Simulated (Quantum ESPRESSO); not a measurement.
Output of a Quantum ESPRESSO run (abridged):

```
     G-vector sticks info
     --------------------
     sticks:   dense  smooth     PW     G-vecs:    dense   smooth      PW
     Sum         725     577    177               120735    86457   14091

     bravais-lattice index     =            8
     lattice parameter (alat)  =       6.0224  a.u.
     unit-cell volume          =    1809.0483 (a.u.)^3
     number of atoms/cell      =           12
     number of atomic types    =            2
     number of electrons       =       144.00
     number of Kohn-Sham states=           86
     kinetic-energy cutoff     =      50.0000  Ry
     charge density cutoff     =     250.0000  Ry
     scf convergence threshold =      1.0E-10
     mixing beta               =       0.5000
     number of iterations used =            8  local-TF  mixing
     Exchange-correlation= SLA  PW   PBE  PBE
                           (   1   4   3   4   0   0   0)

     crystal axes: (cart. coord. in units of alat)
               a(1) = (   1.000000   0.000000   0.000000 )
               a(2) = (   0.000000   1.000000   0.000000 )
               a(3) = (   0.000000   0.000000   8.282014 )

     reciprocal axes: (cart. coord. in units 2 pi/alat)
               b(1) = (  1.000000  0.000000  0.000000 )
               b(2) = (  0.000000  1.000000  0.000000 )
               b(3) = (  0.000000  0.000000  0.120744 )

     ./ga_pbe_v1.4.uspp.F.UPF
     Pseudo is Ultrasoft + core correction, Zval = 19.0
     Using radial grid of  871 points,  6 beta functions with:
     Q(r) pseudized with  8 coefficients,  rinner =    1.250   1.250   1.250
                                                       1.250   1.250

     ./n_pbe_v1.2.uspp.F.UPF
     Pseudo is Ultrasoft + core correction, Zval =  5.0
     Using radial grid of  729 points,  4 beta functions with:
     Q(r) pseudized with  8 coefficients,  rinner =    0.900   0.900   0.900

     atomic species   valence    mass     pseudopotential
   [... lines left out ...]
         6        Ga     tau(   6) = (  -0.5000000   0.5000000   5.3784395  )
         7        N      tau(   7) = (   0.0000000   0.5000000   2.1964730  )
         8        N      tau(   8) = (   0.5000000   0.0000000   2.9035748  )
         9        N      tau(   9) = (   0.0000000   0.5000000   3.6106849  )
        10        N      tau(  10) = (   0.5000000   0.0000000   4.3177951  )
        11        N      tau(  11) = (   0.0000000   0.5000000   5.0248969  )
        12        N      tau(  12) = (   0.5000000   0.0000000   5.7320070  )

     number of k points=    16  Fermi-Dirac smearing, width (Ry)=  0.0073
                       cart. coord. in units 2pi/alat
        k(    1) = (   0.0000000   0.0000000   0.0000000), wk =   0.0408163
        k(    2) = (   0.0000000   0.1428571   0.0000000), wk =   0.0816327
        k(    3) = (   0.0000000   0.2857143   0.0000000), wk =   0.0816327
   [... 13 lines left out ...]

     Dense  grid:   120735 G-vectors     FFT dimensions: (  32,  32, 256)

     Smooth grid:    86457 G-vectors     FFT dimensions: (  27,  27, 225)

     Initial potential from superposition of free atoms

     starting charge     137.9999, renormalised to     144.0000

     negative rho (up, down):  6.089E-04 0.000E+00
     Self-consistent Calculation

     iteration #  1     ecut=    50.00 Ry     beta= 0.50
     Davidson diagonalization with overlap
     ethr =  1.00E-02,  avg # of iterations =  7.4

     negative rho (up, down):  1.273E-01 0.000E+00

     total energy              =   -2589.12404269 Ry
     estimated scf accuracy    <     386.50193097 Ry

     iteration #  2     ecut=    50.00 Ry     beta= 0.50
     Davidson diagonalization with overlap
     ethr =  1.00E-02,  avg # of iterations =  3.0

     negative rho (up, down):  9.410E-02 0.000E+00

     total energy              =   -2613.02842452 Ry
     estimated scf accuracy    <       9.35175483 Ry

     iteration #  3     ecut=    50.00 Ry     beta= 0.50
     Davidson diagonalization with overlap
     ethr =  6.49E-03,  avg # of iterations =  2.0

     negative rho (up, down):  7.490E-02 0.000E+00

     total energy              =   -2613.02153142 Ry
     estimated scf accuracy    <       1.94894777 Ry

   [... 20 blocks of this kind left out ...]

     iteration # 24     ecut=    50.00 Ry     beta= 0.50
     Davidson diagonalization with overlap
     ethr =  2.16E-13,  avg # of iterations =  1.9

     negative rho (up, down):  4.460E-04 0.000E+00

     total energy              =   -2612.90350305 Ry
     estimated scf accuracy    <          1.4E-10 Ry

     iteration # 25     ecut=    50.00 Ry     beta= 0.50
     Davidson diagonalization with overlap
     ethr =  1.00E-13,  avg # of iterations =  2.0

     negative rho (up, down):  4.465E-04 0.000E+00
     End of self-consistent calculation

          k = 0.0000 0.0000 0.0000 ( 10833 PWs)   bands (ev):

   -91.3812 -91.2847 -91.2499 -91.1765 -91.1763 -91.1662 -90.9369 -90.9336
   -90.9300 -90.7437 -90.7410 -90.7373 -90.4895 -90.4861 -90.4838 -89.8463
   -89.8289 -89.8240 -14.0891 -13.6965 -13.3884 -13.1096 -12.7364 -11.8481
   -11.8294 -11.8153 -11.7535 -11.6834 -11.6639 -11.6407 -11.6313 -11.5219
   -11.5088 -11.5011 -11.4950 -11.4479 -11.3061 -11.2977 -11.2912 -11.2895
   -11.2591 -11.1273 -11.0955 -11.0435 -11.0348 -10.9759 -10.8406 -10.6555
   -10.3860 -10.3588 -10.2975 -10.1780  -9.9609  -8.8402  -4.2388  -3.2392
    -2.0664  -0.8010  -0.7793  -0.7733  -0.2420  -0.2289   0.3650   0.3949
     0.4987   1.0124   1.0667   1.6159   1.6919   1.7898   2.4911   2.6849
     3.5204   4.4005   5.0743   5.5659   5.9647   6.4643   8.0096   8.3738
     8.4965   8.9061   9.3231   9.6503  10.2889  10.7182

          k = 0.0000 0.1429 0.0000 ( 10821 PWs)   bands (ev):

   -91.3812 -91.2848 -91.2499 -91.1766 -91.1763 -91.1662 -90.9370 -90.9337
   -90.9300 -90.7438 -90.7410 -90.7373 -90.4896 -90.4861 -90.4838 -89.8464
   -89.8289 -89.8239 -13.9633 -13.6072 -13.3400 -13.0767 -12.7091 -11.8344
   -11.8228 -11.7899 -11.7329 -11.6945 -11.6632 -11.6400 -11.6351 -11.5340
   -11.5091 -11.4953 -11.4558 -11.4085 -11.3147 -11.3047 -11.2834 -11.2637
   -11.2360 -11.1084 -11.0732 -11.0323 -10.9974 -10.9652 -10.8512 -10.5624
   -10.3569 -10.3123 -10.2610 -10.1893  -9.8246  -8.7878  -4.0903  -3.3658
    -2.5540  -1.6823  -1.3102  -0.8148  -0.6124  -0.3275  -0.0995   0.1129
     0.4645   0.6883   1.0542   1.3304   1.6048   2.0909   2.6292   2.6667
     3.0851   5.0689   5.5886   6.1076   6.4389   6.9369   8.3186   8.5698
     8.7715   9.0520   9.3633   9.7083   9.9877  10.6150

   [... 14 blocks of this kind left out ...]

     the Fermi energy is     2.7005 ev

!    total energy              =   -2612.90350305 Ry
     estimated scf accuracy    <          3.8E-11 Ry
     smearing contrib. (-TS)   =      -0.01157967 Ry
     internal energy E=F+TS    =   -2612.89192338 Ry

     The total energy is F=E-TS. E is the sum of the following terms:
   [... lines left out ...]

     Forces acting on atoms (cartesian axes, Ry/au):

     atom    1 type  1   force =     0.00000000    0.00000000   -0.01535473
     atom    2 type  1   force =     0.00000000    0.00000000   -0.06953234
     atom    3 type  1   force =     0.00000000    0.00000000   -0.00796534
     atom    4 type  1   force =     0.00000000    0.00000000   -0.00905538
     atom    5 type  1   force =     0.00000000    0.00000000    0.03885503
     atom    6 type  1   force =     0.00000000    0.00000000   -0.01246029
     atom    7 type  2   force =     0.00000000    0.00000000    0.03960876
     atom    8 type  2   force =     0.00000000    0.00000000    0.02528318
     atom    9 type  2   force =     0.00000000    0.00000000    0.01080113
     atom   10 type  2   force =     0.00000000    0.00000000    0.00873044
     atom   11 type  2   force =     0.00000000    0.00000000    0.00787054
     atom   12 type  2   force =     0.00000000    0.00000000   -0.01678102

     Total force =     0.098109     Total SCF correction =     0.000058

     negative rho (up, down):  4.465E-04 0.000E+00
          total   stress  (Ry/bohr**3)                   (kbar)     P=       19.62
   0.00017273   0.00000000   0.00000000           25.41        0.00        0.00
   0.00000000   0.00007922   0.00000000            0.00       11.65        0.00
   0.00000000   0.00000000   0.00014815            0.00        0.00       21.79

   JOB DONE.
```

Task: Write an input that gives this output.

Result: Other spellings and defaults could give the same log, and not every line can be read from it. The input that was run (DFT, PBE, plane waves, GBRV 1.5 ultrasoft (PBE) pseudopotentials):

```fortran
&CONTROL
  calculation = 'scf',
  prefix = 'pwscf',
  outdir = './work',
  pseudo_dir = './',
  tprnfor = .true.,
  tstress = .true.,
/
&SYSTEM
  ibrav = 8,
  celldm(1) = 6.02242488,
  celldm(2) = 1.0000000000,
  celldm(3) = 8.2820143524,
  nat = 12,
  ntyp = 2,
  ecutwfc = 50,
  ecutrho = 250,
  occupations = 'smearing',
  smearing = 'fermi-dirac',
  degauss = 0.0073499,
/
&ELECTRONS
  conv_thr = 1e-10,
  mixing_beta = 0.5,
  mixing_mode = 'local-TF',
/
ATOMIC_SPECIES
Ga    69.7230  ga_pbe_v1.4.uspp.F.UPF
N     14.0070  n_pbe_v1.2.uspp.F.UPF
ATOMIC_POSITIONS {angstrom}
Ga    0.00000000    0.00000000   10.38020540
Ga   -1.59346500    1.59346500    8.12669500
Ga    0.00000000    0.00000000   14.88719981
Ga   -1.59346500    1.59346500   12.63368941
Ga    0.00000000    0.00000000   19.39419422
Ga   -1.59346500    1.59346500   17.14071021
N     0.00000000    1.59346500    7.00000578
N     1.59346500    0.00000000    9.25348979
N     0.00000000    1.59346500   11.50700019
N     1.59346500    0.00000000   13.76051059
N     0.00000000    1.59346500   16.01399460
N     1.59346500    0.00000000   18.26750500
K_POINTS {automatic}
7 7 1  0 0 0
```

The starting cell comes from a database of computed structures (which also holds hypothetical and non-ambient phases and stackings), without a prior relaxation at this level. The slab is cut from that crystal, and its faces are unrelaxed. Spin polarisation is off, though cut faces can carry moments; the slab shows no gap. The two faces of this cut differ, and no dipole correction was used. Forces in this geometry exceed 1 eV/Å.
